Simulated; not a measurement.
**A self-consistent single point of AlNi (Cmm2, 2 atoms in the cell) with the unnamed code**

Method: PBEsol, PAW files made with PBE (plane waves; the unnamed code).

Input as run:

Input for the unnamed code:
```yaml
crystal:
  lattice:
    - [1.932879, -1.947330, 0.000000]
    - [1.932879, 1.947330, 0.000000]
    - [0.000000, 0.000000, 3.090132]
  atoms:
    - { symbol: Al, position_ang: [0.000000, 0.000000, 0.050001] }
    - { symbol: Ni, position_ang: [1.932879, 0.000000, 1.545066] }
basis:
  ecutwfc: 30.9 Ry
kpoints:
  mp_grid: { grid: [12, 12, 11] }
hamiltonian:
  xc: pbesol
  pseudopotentials: { paw: { folder: ./paw }, kind: paw }
scf:
  occupations: { method: gaussian, width: 0.0073 Ry }
output:
  forces: true
  eigenvalues: true
  stress: true
```

Output, abridged:

```
WARN dft: RAYON_NUM_THREADS=1 ignored (pool sized by the plan → 1); use --threads N
Pseudopotentials: kind: paw
Pseudopotential: Al, paw, valence charge 3
Pseudopotential: Ni, paw, valence charge 18
Crystal: 2 atoms, lattice volume = 23.262 Å³
Basis set: ecut = 420.4159175005146 eV, 475 PW (Γ), exchange–correlation on 40×40×48 points (8 copies of the dense FFT grid, shifted against one another)
Bands: 15, of which v1, the nominal top of the filled ones, is band 11 counted from 1 (10 counted from 0)
Symmetry: 4 space group operations
Space group: Cmm2 (ITA 35), of the structure as read, at distance tolerance 2.9e-5 Å
k-points: 258 of 1584 (time reversal used)
PAW frozen core: Al, regenerated for the run's functional, and the local potential with it
PAW frozen core: Ni, regenerated for the run's functional, and the local potential with it
Initial density: superposition of atomic densities (chi_scale 0.1, normalization cell, long waves kept (reshape's long-wave potential 0.00 eV rms))
Initial wavefunctions: pseudopotential atomic-orbital guess
Eigensolver: davidson
Functional: x = pbesol(κ = 0.804, μ = 0.12345679012345678), c = pbesol(β = 0.046)
SCF iter   1: F=—  HF=-6331.174150 eV  |F-HF|=—  |Δ(HF+E_count)|=         —  Δρ=7.37e-2  dr2=1.32e0  ethr=3.10e-3  ⟨swp⟩=4.1  Hψ=17236  notcnv=0
all-band conjugate gradients solve this SCF's bands
preconditioner: auto → none
SCF iter   2: F=—  HF=-6331.029632 eV  |F-HF|=—  |Δ(HF+E_count)|=   1.45e-1  Δρ=5.65e-2  dr2=8.24e-1  ethr=3.10e-3  ⟨swp⟩=2.0  Hψ=6948  notcnv=0  defer=102
SCF iter   3: F=—  HF=-6330.839800 eV  |F-HF|=—  |Δ(HF+E_count)|=   1.90e-1  Δρ=1.92e-2  dr2=8.00e-2  ethr=3.10e-3  ⟨swp⟩=2.0  Hψ=4881  notcnv=0  defer=102
SCF iter   4: F=—  HF=-6330.826354 eV  |F-HF|=—  |Δ(HF+E_count)|=   1.34e-2  Δρ=5.55e-3  dr2=4.01e-3  ethr=3.81e-4  ⟨swp⟩=2.1  Hψ=6888  notcnv=0  defer=101
SCF iter   5: F=—  HF=-6330.826087 eV  |F-HF|=—  |Δ(HF+E_count)|=   2.68e-4  Δρ=5.15e-4  dr2=3.38e-5  ethr=1.91e-5  ⟨swp⟩=2.4  Hψ=5233  notcnv=0  defer=99
SCF iter   6: F=—  HF=-6330.826072 eV  |F-HF|=—  |Δ(HF+E_count)|=   1.52e-5  Δρ=1.17e-4  dr2=3.54e-6  ethr=1.61e-7  ⟨swp⟩=2.0  Hψ=6497  notcnv=0  defer=99
SCF iter   7: F=—  HF=-6330.826071 eV  |F-HF|=—  |Δ(HF+E_count)|=   1.17e-6  Δρ=3.09e-5  dr2=1.99e-7  ethr=1.69e-8  ⟨swp⟩=2.0  Hψ=5331  notcnv=0  defer=99
SCF iter   8: F=-6330.826071 eV  HF=-6330.826071 eV  |F-HF|=1.37e-9  |Δ(HF+E_count)|=   2.31e-8  Δρ=2.53e-6  dr2=1.03e-9  ethr=4.76e-10  ⟨swp⟩=6.1  Hψ=15766  notcnv=0
SCF 1 converged in 8 iterations: F = -6330.826071 eV  dr2 = 1.03e-9
SCF converged after 8 iterations
Free energy (F): -6330.826071 eV
Harris-Foulkes:  -6330.826071 eV  (|F-HF|=1.37e-9)
Internal energy: -6330.822038 eV  (E = F + TS)
E sigma→0 (E₀):  -6330.824054 eV
Entropy (-TS):   -0.004032 eV (-2.016 meV/atom)
Fermi energy:    14.191465 eV
--- Per-component energies (eV) ---
  E_band       = -331.600132
  E_kinetic    = 369.428013
  E_local      = -3724.309373  (includes V_loc(G=0)·N_el)
  E_nonlocal   = -105.494068
  E_hartree    = 1955.181589
  E_xc         = -151.921103
  E_vxc        = -177.789941  (∫ρ·V_xc dr)
  E_paw        = -2080.660688  (= ΣΔE_a)
  E_vpaw       = -603.796438  (= ΣTr[D̂ρ^β])
  E_aug_tail   = 0.000932  (compensation charges beyond the density's cutoff)
  E_ewald      = -2593.263767
  E_core_change = 0.216428  (= ΣΔE_core)
  E_smearing   = -0.004032  (= −TS)
  E_closure    = 0.000000  (closes the sum)
  Σ components = -6330.826071   (vs F -6330.826071, Δ=0.00e0)
--- Forces (eV/Å), atoms counted from 1 ---
  atom   1  Al     0.00000000     0.00000000    -0.33243389
  atom   2  Ni     0.00000000     0.00000000     0.33243472
  max |Σ_I F_I| component: 8.29e-7 eV/Å
--- Stress (GPa, compression-positive) ---
        5.360823       0.000000       0.000000
        0.000000       3.758525       0.000000
        0.000000       0.000000      -2.719066
  P = ⅓ Tr σ = 2.1334 GPa (21.334 kbar)
  The stress holds the Pulay correction. Without it, at fixed plane waves, as pw.x and ABINIT print it: P = 2.0893 GPa
--- Band table (eV; the first three rows and the last of 258) ---
  k-point 0: bands = ["-88.8532", "-49.4301", "-49.3861", "-49.3814", "2.8465", "10.7273", "10.8763", "12.5400", "12.5605", "12.8610", "17.1523", "21.2754", "21.3188", "21.4048", "22.8725"]
  k-point 1: bands = ["-88.8531", "-49.4309", "-49.3861", "-49.3814", "2.9791", "10.6647", "10.9004", "12.5012", "12.5222", "12.8644", "16.2481", "21.4425", "21.4847", "22.4767", "22.8540"]
  k-point 2: bands = ["-88.8530", "-49.4330", "-49.3859", "-49.3813", "3.3738", "10.3996", "10.9662", "12.4004", "12.4226", "12.8736", "14.7667", "21.9270", "21.9664", "22.8018", "24.4475"]
  k-point 257: bands = ["-88.8466", "-49.4324", "-49.4222", "-49.4182", "9.9570", "10.0096", "10.0396", "12.9587", "13.3859", "16.0330", "16.0431", "16.1590", "18.1951", "18.5774", "18.6725"]
```

The run converged in 8 iterations.

The starting cell comes from a database of computed structures (which also holds hypothetical and non-ambient phases and stackings), without a prior relaxation at this level. Its lattice was rescaled by up to half a per cent. One atom was moved a little off its site on purpose. Spin polarisation is off. The unnamed code's pressure includes its estimate of the finite-basis (Pulay) stress.
